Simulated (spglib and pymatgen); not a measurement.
Space group Cm (No. 8); a = 11.3417 Å, b = 3.1002 Å, c = 7.2903 Å, α = γ = 90.00°, β = 106.17°

| atom | site | symmetry | x | y | z |
|---|---|---|---|---|---|
| Li | 2a | m | 0.0011 | 0.0000 | 0.0015 |
| Li | 2a | m | 0.2221 | 0.5000 | 0.9439 |
| Li | 2a | m | 0.3343 | 0.0000 | 0.6683 |
| Li | 2a | m | 0.1667 | 0.5000 | 0.3344 |
| Mg | 2a | m | 0.0575 | 0.0000 | 0.6146 |
| Mg | 2a | m | 0.3850 | 0.0000 | 0.2707 |

### Question
Do the factor-group analysis of the Γ-point phonons.

### Answer
Point group m, 6 atoms in the primitive cell, 18 modes. Γ = 12A' + 6A''. Acoustic: 2A' + A''. IR active: 10A' + 5A''. Raman active: 10A' + 5A''. Silent: none. (Labels as in phonopy's character tables, standard setting.)

The structure is the DFT-relaxed one (GGA, GGA+U or r2SCAN) of Materials Project entry mp-982380. (spglib and pymatgen; tolerance 0.01 Å.)
